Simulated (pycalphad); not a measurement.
An equivalent pycalphad script:

```python
from pycalphad import Database, equilibrium, calculate, variables as v
import numpy as np
db = Database('COST507.tdb')
comps = ['ZN', 'CU', 'VA']
phases = ['BCC_B2', 'CUZN_GAMMA', 'FCC_A1', 'HCP_A3', 'HCP_ZN', 'LIQUID']
eq = equilibrium(db, comps, phases, {v.X('CU'): 0.0096, v.T: np.arange(850, 299, -10), v.P: 101325, v.N: 1}, output=['HM', 'SM'])
```

All values are pycalphad results on the COST 507 light-alloy database (1999) (1 atm), not direct measurements. These are 1990s assessments: newer ones move some temperatures and phases. Phase fractions are per mole of atoms. Kinetics are ignored, which matters at the lower temperatures.

Results at three of the temperatures:

```
T = 810.00 K, P = 101325 Pa, N = 1 mol of atoms
G = -43408 J/mol, H = 21486 J/mol, S = 80.12 J/(mol K)  (SER reference)
chemical potentials (J/mol): Zn -43007, Cu -84830
phase             fraction      x(Zn)      x(Cu)
LIQUID              1.0000     0.9904     0.0096
```

```
T = 430.00 K, P = 101325 Pa, N = 1 mol of atoms
G = -18902 J/mol, H = 3212 J/mol, S = 51.43 J/(mol K)  (SER reference)
chemical potentials (J/mol): Zn -18576, Cu -52577
phase             fraction      x(Zn)      x(Cu)
HCP_ZN              0.9623     0.9957     0.0043
HCP_A3              0.0377     0.8554     0.1446
```

```
T = 400.00 K, P = 101325 Pa, N = 1 mol of atoms
G = -17389 J/mol, H = 2403 J/mol, S = 49.48 J/(mol K)  (SER reference)
chemical potentials (J/mol): Zn -17066, Cu -50692
phase             fraction      x(Zn)      x(Cu)
HCP_ZN              0.9555     0.9968     0.0032
HCP_A3              0.0445     0.8531     0.1469
```

Changes of the phase set, refined by bisection:

| T (K) | phases above | phases below |
|---|---|---|
| 693.8 | liquid | hcp (Zn) + liquid |
| 693.6 | hcp (Zn) + liquid | hcp (Zn) |
| 540.4 | hcp (Zn) | hcp + hcp (Zn) |

HCP_A3 is hcp; HCP_ZN is hcp (Zn). In Cu-Zn the hcp model also describes the ε phase near CuZn₄.
